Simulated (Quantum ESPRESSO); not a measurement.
Field gradients of Cs2RbSbCl6 from PBE PAW (JTH datasets; density from pw.x of a modified build of Quantum ESPRESSO, gradients reconstructed from it by a script). The input of pw.x:

```
&CONTROL
  calculation = 'scf'
  prefix = 'x'
  pseudo_dir = './pseudo'
  outdir = './out'
  tprnfor = .true.
/
&SYSTEM
  ibrav = 0
  nat = 10
  ntyp = 4
  ecutwfc = 50
  ecutrho = 200
  occupations = 'fixed'
  nbnd = 46
/
&ELECTRONS
  conv_thr = 1e-11
/
ATOMIC_SPECIES
Cs 132.905 Cs.GGA_PBE-JTH.UPF
Rb 85.468 Rb.GGA_PBE-JTH.UPF
Sb 121.760 Sb.GGA_PBE-JTH.UPF
Cl 35.450 Cl.GGA_PBE-JTH.UPF
CELL_PARAMETERS angstrom
    0.000000000000     5.799250000000     5.799250000000
    5.799250000000     0.000000000000     5.799250000000
    5.799250000000     5.799250000000     0.000000000000
ATOMIC_POSITIONS crystal
Cs     0.750000000000     0.750000000000     0.750000000000
Cs     0.250000000000     0.250000000000     0.250000000000
Rb     0.500000000000     0.500000000000     0.500000000000
Sb     0.000000000000     0.000000000000    -0.000000000000
Cl     0.770200000000     0.229800000000     0.229800000000
Cl     0.229800000000     0.770200000000     0.770200000000
Cl     0.229800000000     0.770200000000     0.229800000000
Cl     0.770200000000     0.229800000000     0.770200000000
Cl     0.229800000000     0.229800000000     0.770200000000
Cl     0.770200000000     0.770200000000     0.229800000000
K_POINTS automatic
4 4 4 0 0 0
```
Geometry: a computed entry of the Materials Project; it was not checked against measured cells. It is Cs2RbSbCl6 in Fm-3m; whether this form has been observed was not checked. Stability against distortions was not tested.

Vzz is the sum of three terms, each taken along its main axis: the smooth valence density, the ions (nucleus and frozen core) with the augmentation charges of all other spheres, and the all-electron minus smooth density in the atom's own sphere. The split hangs on the datasets.  Cores are frozen. Against all-electron runs on small test molecules, this scheme's |Vzz| missed by −3 to −9 % on Cl.

```tsv
site	smooth valence density	ions and other spheres	own sphere	Vzz (a.u.)
Cl (atoms 5, 6, 7, 8, 9, 10)	-0.108	0.183	…	…
```

Task: Complete the blanks.

Result: 
- Cl (atoms 5, 6, 7, 8, 9, 10), own sphere: 0.904
- Cl (atoms 5, 6, 7, 8, 9, 10), Vzz (a.u.): 0.979
